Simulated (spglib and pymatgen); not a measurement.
```cif
data_H32Cl24N8Pd4
_chemical_formula_sum 'H32 Pd4 N8 Cl24'
_space_group_name_H-M_alt 'Fm-3m'
_space_group_IT_number 225
_space_group_name_Hall '-F 4 2 3'
_cell_length_a 9.76416
_cell_length_b 9.76416
_cell_length_c 9.76416
_cell_angle_alpha 90.000
_cell_angle_beta 90.000
_cell_angle_gamma 90.000
loop_
_atom_site_label
_atom_site_type_symbol
_atom_site_symmetry_multiplicity
_atom_site_Wyckoff_symbol
_atom_site_fract_x
_atom_site_fract_y
_atom_site_fract_z
_atom_site_occupancy
H1 H 32 f 0.31056 0.31056 0.31056 1
Pd1 Pd 4 a 0.00000 0.00000 0.00000 1
N1 N 8 c 0.25000 0.25000 0.25000 1
Cl1 Cl 24 e 0.00000 0.00000 0.23826 1
```

Task: Decompose the zone-centre vibrations into irreducible representations and say which are IR or Raman active.

Result: Point group m-3m, 17 atoms in the primitive cell, 51 modes. Γ = 2A1g + 2Eg + 2T1g + 4T2g + A2u + Eu + 6T1u + 2T2u. Acoustic: T1u. IR active: 5T1u. Raman active: 2A1g + 2Eg + 4T2g. Silent: 2T1g + A2u + Eu + 2T2u. (Labels as in phonopy's character tables, standard setting.)

Task: Which tensor components does the point group allow?

Result: 
* **Point group**: m-3m
* **Centre of inversion**: yes
* **Chiral (Sohncke) group**: no
* **Spontaneous polarisation**: forbidden
* **Dielectric tensor**: 1 independent; non-zero ε11, ε22, ε33
* **Piezoelectric tensor**: all zero
* **Elastic tensor**: 3 independent; non-zero C11, C12, C13, C22, C23, C33, C44, C55, C66

(Cartesian frame: a along x, b in the xy plane; Voigt indices.)

Structure: Materials Project mp-643397, relaxed with DFT. Analysis: spglib and pymatgen, 0.01 Å.
